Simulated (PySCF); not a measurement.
Gas-phase reaction: 2 SiCl3 + Si + 3 F2 = 3 SiCl2F2

Energies from PySCF, thermal terms from the rigid-rotor harmonic-oscillator model, ideal gas at 1 bar. † marks an energy on the PBE0/def2-TZVP geometry and frequencies; other levels use their own. MP2 freezes the core. 6-31G* has spherical d functions here. Open shells (unrestricted): SiCl3 (multiplicity 2), Si (multiplicity 3, electronic degeneracy 9); the rest are closed-shell singlets. Spin-orbit splitting is ignored; it lowers the true energy and changes the entropy of Si. B3LYP is the form with VWN-RPA correlation. MP2 isn't extrapolated to the basis-set limit; its ΔH°(298 K) is -3116.1 kJ in def2-SVP and -3284.7 kJ in def2-TZVPP. The harmonic model lacks anharmonicity and excited electronic states, which grow with temperature; levels with a mode under 35 cm⁻¹ are left out.

| level | ΔE electronic, kJ | ΔH°(298 K), kJ | ΔS°(298 K), J/K | ΔG°(600 K), kJ |
|---|---|---|---|---|
| B3LYP/6-31G* | -3019 | -2997 | -448 | -2729 |
| MP2/def2-SVP† | -3136 | -3116 | -446 | -2849 |
| MP2/def2-TZVPP† | -3305 | -3285 | -446 | -3017 |
| PBE/def2-TZVP† | -2994 | -2974 | -446 | -2707 |
| PBE0/def2-QZVP† | -3137 | -3117 | -446 | -2850 |
| r2SCAN/def2-TZVP† | -3157 | -3138 | -446 | -2870 |
| LDA/def2-TZVP† | -3212 | -3192 | -446 | -2925 |
ΔH° is lowest at MP2/def2-TZVPP† and highest at PBE/def2-TZVP†. No reference value is set beside these.
